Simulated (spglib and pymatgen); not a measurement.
Space group C2/m (No. 12); a = 10.624 Å, b = 6.151 Å, c = 6.221 Å, α = γ = 90.00°, β = 124.97°

| atom | site | symmetry | x | y | z |
|---|---|---|---|---|---|
| Ba | 4i | m | 0.2461 | 0.0000 | 0.2384 |
| La | 2c | 2/m | 0.5000 | 0.5000 | 0.5000 |
| Nb | 2b | 2/m | 0.0000 | 0.5000 | 0.0000 |
| O | 4i | m | 0.2721 | 0.0000 | 0.7032 |
| O | 8j | 1 | 0.4615 | 0.2325 | 0.1884 |

### Question
List the strongest reflections for neutron radiation (λ = 1.5401 Å).

### Answer
Simulated powder pattern, neutron, λ = 1.5401 Å (kinematic, ideal powder, no thermal factors, coherent scattering alone; the 30 strongest lines at most, above 1 %, up to 2θ = 90°):

```json
[
 {"2θ (°)": "20.28", "I/Imax (%)": "33", "hkl": "(-1 1 1)"},
 {"2θ (°)": "20.38", "I/Imax (%)": "13", "hkl": "(200)"},
 {"2θ (°)": "28.75", "I/Imax (%)": "15", "hkl": "(111)"},
 {"2θ (°)": "29.06", "I/Imax (%)": "16", "hkl": "(-3 1 1)"},
 {"2θ (°)": "34.25", "I/Imax (%)": "12", "hkl": "(-4 0 1)"},
 {"2θ (°)": "35.69", "I/Imax (%)": "11", "hkl": "(-4 0 2)"},
 {"2θ (°)": "35.70", "I/Imax (%)": "30", "hkl": "(220)"},
 {"2θ (°)": "41.23", "I/Imax (%)": "100", "hkl": "(-2 2 2)"},
 {"2θ (°)": "41.44", "I/Imax (%)": "39", "hkl": "(400)"},
 {"2θ (°)": "45.16", "I/Imax (%)": "11", "hkl": "(221)"},
 {"2θ (°)": "46.62", "I/Imax (%)": "14", "hkl": "(-4 2 2)"},
 {"2θ (°)": "50.78", "I/Imax (%)": "10.0", "hkl": "(202)"},
 {"2θ (°)": "51.23", "I/Imax (%)": "15", "hkl": "(-5 1 3)"},
 {"2θ (°)": "51.37", "I/Imax (%)": "12", "hkl": "(420)"},
 {"2θ (°)": "59.36", "I/Imax (%)": "17", "hkl": "(-4 0 4)"},
 {"2θ (°)": "59.54", "I/Imax (%)": "34", "hkl": "(222)"},
 {"2θ (°)": "60.10", "I/Imax (%)": "30", "hkl": "(040)"},
 {"2θ (°)": "60.24", "I/Imax (%)": "36", "hkl": "(-6 2 2)"},
 {"2θ (°)": "62.36", "I/Imax (%)": "12", "hkl": "(023)"},
 {"2θ (°)": "63.29", "I/Imax (%)": "15", "hkl": "(-6 2 1)"},
 {"2θ (°)": "75.60", "I/Imax (%)": "10", "hkl": "(-8 0 4)"},
 {"2θ (°)": "75.63", "I/Imax (%)": "29", "hkl": "(440)"},
 {"2θ (°)": "81.58", "I/Imax (%)": "12", "hkl": "(-3 1 5)"},
 {"2θ (°)": "81.69", "I/Imax (%)": "10", "hkl": "(024)"},
 {"2θ (°)": "82.35", "I/Imax (%)": "14", "hkl": "(-7 1 5)"},
 {"2θ (°)": "82.48", "I/Imax (%)": "11", "hkl": "(242)"},
 {"2θ (°)": "83.11", "I/Imax (%)": "10", "hkl": "(-7 3 1)"},
 {"2θ (°)": "83.25", "I/Imax (%)": "13", "hkl": "(-9 1 3)"},
 {"2θ (°)": "85.30", "I/Imax (%)": "11", "hkl": "(621)"},
 {"2θ (°)": "89.54", "I/Imax (%)": "19", "hkl": "(-4 4 4)"}
]
```

The structure is the DFT-relaxed one (GGA, GGA+U or r2SCAN) of Materials Project entry mp-553281. Worked out with spglib and pymatgen to 0.01 Å.
